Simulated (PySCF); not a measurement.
## Worked example: oscillator strength and radiative lifetime

C2H11FSi3, SMILES F[C@H]([SiH2]C[SiH3])[SiH3].

Geometry optimised at B3LYP-D3(BJ)/def2-SVP. The structure was generated by enumeration; whether it is a known compound was not checked. The values are those of a single conformer.

TDA-PBE/def2-SVPD in PySCF puts the first singlet state with f over 0.02 at 6.36 eV (vertical), with the transition dipole (0.495, 0.126, 0.138) in atomic units.

Find the oscillator strength, the wavelength and the radiative lifetime that this transition would have in vacuum if emission retraced absorption.


|μ|² = 0.2799 au, so |μ| = 1.34 D. ΔE = 6.36/27.211 = 0.2337 hartree. f = (2/3) ΔE |μ|² = 0.044 (the program prints 0.044).
λ = 1239.84/6.36 = 195 nm; ν = 51297 cm⁻¹.
Einstein's coefficient A = 0.6670 ν² f s⁻¹ (ν in cm⁻¹) = 7.7e7 s⁻¹, so τ = 1/A = 13 ns. This state is S2; the lower singlet has f = 0.004. The figure is the radiative limit of this one transition; relaxation, internal conversion, crossing to triplets and a medium change what is measured.
